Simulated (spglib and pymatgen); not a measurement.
Simulated powder pattern, Co Kα, λ = 1.79026 Å (kinematic, ideal powder, no thermal factors, no anomalous dispersion; the 14 strongest lines at most, above 1 %, up to 2θ = 90°):

```tsv
2θ (°)	I/Imax (%)
16.23	21
36.39	100
37.87	65
49.79	15
50.12	16
50.95	7.3
54.63	34
64.49	18
67.43	35
77.04	7.9
77.29	16
80.93	10
81.28	4.8
84.98	3.6
```

Q: To which candidate does the pattern belong?
A) Sr(GeRu)2, I4/mmm (No. 139), a = b = 4.3217 Å, c = 10.3343 Å, α = β = γ = 90.00°
B) Sr2H6Ru, Fm-3m (No. 225), a = b = c = 7.5997 Å, α = β = γ = 90.00°
C) SrTiO3, Pm-3m (No. 221), a = b = c = 3.9127 Å, α = β = γ = 90.00°
D) Sr2RuO4, I4/mmm (No. 139), a = b = 3.9011 Å, c = 12.6808 Å, α = β = γ = 90.00°

A: D, Sr2RuO4, I4/mmm (No. 139), a = b = 3.9011 Å, c = 12.6808 Å, α = β = γ = 90.00°

Other candidates: Sr2H6Ru, DFT-relaxed, Materials Project mp-24292; Sr(GeRu)2, DFT-relaxed, Materials Project mp-19787; SrTiO3, DFT-relaxed, Materials Project mp-5229.

Structure: Materials Project mp-4596, relaxed with DFT. Analysis: spglib and pymatgen, 0.01 Å.
